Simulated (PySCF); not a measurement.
Gas-phase reaction: 2 BH₂Cl + 2 H₂ = B₂H₆ + 2 HCl

Computed with PySCF (xtb for GFN2) and rigid-rotor harmonic-oscillator thermochemistry at 1 bar. † marks an energy on the PBE0/def2-TZVP geometry and frequencies; other levels use their own. MP2 and CCSD(T) freeze the core. All species are closed-shell singlets. BH₂Cl: computed as isolated molecules; such fragments, hydroxides, amides, oligomers or adducts are transient or little studied in the gas. MP2 isn't extrapolated to the basis-set limit; its ΔH°(298 K) is 34.0 kJ in def2-SVP and 17.3 kJ in def2-TZVPP. CCSD(T) isn't extrapolated to the basis-set limit; its ΔH°(298 K) is 30.0 kJ in def2-SVP and 11.4 kJ in def2-TZVPP. The harmonic model lacks anharmonicity and excited electronic states, which grow with temperature; levels with a mode under 35 cm⁻¹ are left out.

ΔH° and ΔS° at 298 K: BLYP/def2-TZVP† 39 kJ, -124 J/K; CCSD(T)/def2-SVP† 30 kJ, -124 J/K; GFN2-xTB 47 kJ, -123 J/K; MP2/def2-TZVPP† 17 kJ, -124 J/K.

With the heat capacities included, give log10 K (1 bar) at 800, 1000, 1200, 1400, 1600 K from BLYP/def2-TZVP†, CCSD(T)/def2-SVP†, GFN2-xTB, MP2/def2-TZVPP†.


```csv
T (K),BLYP/def2-TZVP†,CCSD(T)/def2-SVP†,GFN2-xTB,MP2/def2-TZVPP†
800,-9.3,-8.8,-9.8,-7.9
1000,-8.9,-8.5,-9.3,-7.8
1200,-8.6,-8.3,-8.9,-7.7
1400,-8.4,-8.1,-8.6,-7.6
1600,-8.3,-8.0,-8.4,-7.6
```
